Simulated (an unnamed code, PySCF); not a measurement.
Isomers of H4Si2: 1 is [SiH2]=[SiH2], 2 is [SiH3][SiH]; one conformer of each (the lowest of an xTB search), B3LYP-D3(BJ)/def2-TZVP minima.
Isomer 1 (charge 0, multiplicity 1):
```xyz
6

Si     1.07253     0.02753    -0.11886
Si    -1.07253    -0.02747     0.11887
H      1.82712     1.18693     0.40257
H      1.84031    -1.23316    -0.03709
H     -1.84045     1.23313     0.03707
H     -1.82697    -1.18696    -0.40257
```
Isomer 2 (charge 0, multiplicity 1):
```xyz
6

Si     1.70935     0.80713     0.07067
Si    -0.57895     0.10256    -0.04587
H      2.10734    -0.65966     0.17700
H     -1.55417     1.21393    -0.18004
H     -0.76203    -0.80719    -1.21055
H     -0.92154    -0.65677     1.18877
```

No zero-point or thermal terms.

Frozen-core correlation. CBS: X⁻³ extrapolation of the correlation energy, Hartree–Fock from the larger set.

Programs: the unnamed code with Gaussian orbitals; PySCF for the dispersion terms. Each number belongs to the level named beside it.

PBE/def2-TZVPP gives 40.2 kJ/mol for the electronic energy of isomer 2 less that of isomer 1.

**Question.** How do the other levels lie against it? Give each less PBE: PBE-D3(BJ)/def2-TZVPP, r2SCAN/def2-TZVPP, PBE0/def2-TZVPP, wB97M-V/def2-TZVPP, B2PLYP/def2-TZVPP, MP2/CBS(cc-pV(T+d)Z, cc-pV(Q+d)Z), CCSD(T)/CBS(cc-pV(T+d)Z, cc-pV(Q+d)Z).

**Answer.** PBE-D3(BJ)/def2-TZVPP 0.7; r2SCAN/def2-TZVPP 4.7; PBE0/def2-TZVPP -7.5; wB97M-V/def2-TZVPP -24.5; B2PLYP/def2-TZVPP -11.1; MP2/CBS(cc-pV(T+d)Z, cc-pV(Q+d)Z) -4.4; CCSD(T)/CBS(cc-pV(T+d)Z, cc-pV(Q+d)Z) -8.0 kJ/mol. 2 of 7 lie above PBE; the widest gap is to wB97M-V/def2-TZVPP.
